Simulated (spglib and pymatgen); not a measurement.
Yb$_{2}$GeS$_{4}$ in P2₁/m

Space group P2₁/m (No. 11); a = 6.4932 Å, b = 6.6608 Å, c = 7.6784 Å, α = γ = 90.00°, β = 107.58°

```json
[
 {"atom": "Yb", "site": "2e", "symmetry": "m", "x": "0.2799", "y": "0.2500", "z": "0.9470"},
 {"atom": "Yb", "site": "2e", "symmetry": "m", "x": "0.2576", "y": "0.2500", "z": "0.4378"},
 {"atom": "Ge", "site": "2e", "symmetry": "m", "x": "0.2602", "y": "0.7500", "z": "0.1946"},
 {"atom": "S", "site": "2e", "symmetry": "m", "x": "0.9302", "y": "0.2500", "z": "0.0968"},
 {"atom": "S", "site": "2e", "symmetry": "m", "x": "0.0631", "y": "0.7500", "z": "0.3830"},
 {"atom": "S", "site": "4f", "symmetry": "1", "x": "0.4979", "y": "0.0022", "z": "0.2560"}
]
```

Question: Expand the sites to the full conventional cell.

Answer: 14 atoms, in fractional coordinates:

```tsv
atom	x	y	z
Yb	0.2799	0.2500	0.9470
Yb	0.7201	0.7500	0.0530
Yb	0.2576	0.2500	0.4378
Yb	0.7424	0.7500	0.5622
Ge	0.2602	0.7500	0.1946
Ge	0.7398	0.2500	0.8054
S	0.0698	0.7500	0.9032
S	0.9302	0.2500	0.0968
S	0.0631	0.7500	0.3830
S	0.9369	0.2500	0.6170
S	0.4979	0.0022	0.2560
S	0.4979	0.4978	0.2560
S	0.5021	0.5022	0.7440
S	0.5021	0.9978	0.7440
```

The structure is the DFT-relaxed one (GGA, GGA+U or r2SCAN) of Materials Project entry mp-1103823. Analysis: spglib and pymatgen, 0.01 Å.
